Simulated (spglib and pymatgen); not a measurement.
```yaml
crystal:
  lattice:
    - [0.00000, 4.23353, 4.23353]
    - [4.23353, 0.00000, 4.23353]
    - [4.23353, 4.23353, 0.00000]
  atoms:
    - { symbol: Rb, position: [0.25000, 0.25000, 0.25000] }
    - { symbol: Rb, position: [0.75000, 0.75000, 0.75000] }
    - { symbol: Li, position: [0.50000, 0.50000, 0.50000] }
    - { symbol: Sc, position: [0.00000, 0.00000, 0.00000] }
    - { symbol: F, position: [0.24190, 0.24190, 0.75810] }
    - { symbol: F, position: [0.75810, 0.75810, 0.24190] }
    - { symbol: F, position: [0.75810, 0.24190, 0.24190] }
    - { symbol: F, position: [0.24190, 0.75810, 0.75810] }
    - { symbol: F, position: [0.24190, 0.75810, 0.24190] }
    - { symbol: F, position: [0.75810, 0.24190, 0.75810] }
```

What is the symmetry of this crystal? Give space group, standard cell and sites.

Cubic, point group m-3m, Pearson symbol cF40; the primitive cell holds 10 atoms. Sites, in one of the equivalent choices of origin:

Space group Fm-3m (No. 225); a = 8.4671 Å, b = 8.4671 Å, c = 8.4671 Å, α = 90.00°, β = 90.00°, γ = 90.00°

```csv
atom,site,symmetry,x,y,z
Rb,8c,-43m,0.2500,0.2500,0.2500
Li,4b,m-3m,0.5000,0.5000,0.5000
Sc,4a,m-3m,0.0000,0.0000,0.0000
F,24e,4m.m,0.0000,0.0000,0.2419
```

Structure: Materials Project mp-1113703, relaxed with DFT. Analysis: spglib and pymatgen, 0.01 Å.
